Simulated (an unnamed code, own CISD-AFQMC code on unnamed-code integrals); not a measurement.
Constitutional and geometric isomers with formula CH2S. Gas-phase values, no solvent. One relaxed conformer stands for each flexible species; it need not be the lowest. Strings in code marks are SMILES.

Quantity: electronic energy of isomers of CH2S relative to `C=S`, in kJ/mol. The restricted reference of `C=S` and `[CH]S` is unstable towards unrestricted orbitals. AFQMC values (own CISD-AFQMC code on the unnamed code integrals) carry a statistical error of up to ±1.39 kJ/mol (one standard error) and the bias of the phaseless constraint.

Case: `[CH]S` (H–C–S–H torsion 0°). Geometry of `[CH]S` (neutral, multiplicity 1, Å):

```xyz
4

C     -0.8880     0.4797     0.0024
S      0.7282     0.6626     0.0051
H     -1.1958    -0.5714    -0.0049
H      1.3556    -0.5709    -0.0026
```

Question: Estimate the electronic energy of isomers of CH2S relative to `C=S` that composite: frozen-core CCSD(T) with HF/cc-pVQZ and the correlation energy extrapolated as X^-3 from cc-pVTZ and cc-pVQZ, plus phaseless AFQMC minus CCSD(T) in cc-pVTZ // B3LYP-D3(BJ)/def2-TZVP (unnamed code) returns for this input.

Answer: 198.7 kJ/mol.
